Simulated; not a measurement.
# SiNi: a form to analyse

```cif
data_NiSi
_chemical_formula_sum 'Ni1 Si1'
_space_group_name_H-M_alt 'P-6m2'
_space_group_IT_number 187
_space_group_name_Hall 'P -6 2'
_cell_length_a 3.48392
_cell_length_b 3.48392
_cell_length_c 2.48841
_cell_angle_alpha 90.000
_cell_angle_beta 90.000
_cell_angle_gamma 120.000
loop_
_atom_site_label
_atom_site_type_symbol
_atom_site_symmetry_multiplicity
_atom_site_Wyckoff_symbol
_atom_site_fract_x
_atom_site_fract_y
_atom_site_fract_z
_atom_site_occupancy
Ni1 Ni 1 a 0.00000 0.00000 0.00000 1
Si1 Si 1 f 0.66667 0.33333 0.50000 1
```

**Question.** Which lines does a powder of this crystal give with Ag Kα radiation (λ = 0.560885 Å)?

**Answer.** Simulated powder pattern, Ag Kα, λ = 0.560885 Å (kinematic, ideal powder, no thermal factors, no anomalous dispersion; the 30 strongest lines at most, above 1 %, up to 2θ = 30°):

```csv
2θ (°),I/Imax (%),hkl
10.67,79,(1 0 -1 0)
12.94,6.7,(0001)
16.80,100,(1 0 -1 1)
18.53,47,(1 1 -2 0)
21.43,11,(2 0 -2 0)
22.67,7.3,(1 1 -2 1)
25.11,28,(2 0 -2 1)
26.05,5.3,(0002)
28.22,8.3,(1 0 -1 2)
28.47,8.1,(2 1 -3 0)
```

Relaxed structure: PBE, not spin-polarised, no dispersion term. These elements were put into this structure type; it need not be a real phase. Analysis: spglib and pymatgen, 0.01 Å.
